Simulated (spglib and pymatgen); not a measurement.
Cs2Tb6Te7N2 in C2/m

Space group C2/m (No. 12); a = 24.264 Å, b = 4.215 Å, c = 11.517 Å, α = γ = 90.00°, β = 103.66°

| atom | site | symmetry | x | y | z |
|---|---|---|---|---|---|
| Cs | 4i | m | 0.0636 | 0.0000 | 0.6983 |
| Tb | 4i | m | 0.1646 | 0.0000 | 0.3905 |
| Tb | 4i | m | 0.0904 | 0.5000 | 0.1397 |
| Tb | 4i | m | 0.2159 | 0.0000 | 0.1283 |
| Te | 4i | m | 0.3370 | 0.0000 | 0.0564 |
| Te | 2a | 2/m | 0.0000 | 0.0000 | 0.0000 |
| Te | 4i | m | 0.2410 | 0.0000 | 0.6609 |
| Te | 4i | m | 0.0756 | 0.5000 | 0.4069 |
| N | 4i | m | 0.1367 | 0.0000 | 0.1966 |

### Question
Expand the sites to the full conventional cell.

### Answer
34 atoms, in fractional coordinates:

```tsv
atom	x	y	z
Cs	0.0636	0.0000	0.6983
Cs	0.4364	0.5000	0.3017
Cs	0.5636	0.5000	0.6983
Cs	0.9364	0.0000	0.3017
Tb	0.1646	0.0000	0.3905
Tb	0.3354	0.5000	0.6095
Tb	0.6646	0.5000	0.3905
Tb	0.8354	0.0000	0.6095
Tb	0.0904	0.5000	0.1397
Tb	0.4096	0.0000	0.8603
Tb	0.5904	0.0000	0.1397
Tb	0.9096	0.5000	0.8603
Tb	0.2159	0.0000	0.1283
Tb	0.2841	0.5000	0.8717
Tb	0.7159	0.5000	0.1283
Tb	0.7841	0.0000	0.8717
Te	0.1630	0.5000	0.9436
Te	0.3370	0.0000	0.0564
Te	0.6630	0.0000	0.9436
Te	0.8370	0.5000	0.0564
Te	0.0000	0.0000	0.0000
Te	0.5000	0.5000	0.0000
Te	0.2410	0.0000	0.6609
Te	0.2590	0.5000	0.3391
Te	0.7410	0.5000	0.6609
Te	0.7590	0.0000	0.3391
Te	0.0756	0.5000	0.4069
Te	0.4244	0.0000	0.5931
Te	0.5756	0.0000	0.4069
Te	0.9244	0.5000	0.5931
N	0.1367	0.0000	0.1966
N	0.3633	0.5000	0.8034
N	0.6367	0.5000	0.1966
N	0.8633	0.0000	0.8034
```

Structure: Materials Project mp-655613, relaxed with DFT. (spglib and pymatgen; tolerance 0.01 Å.)
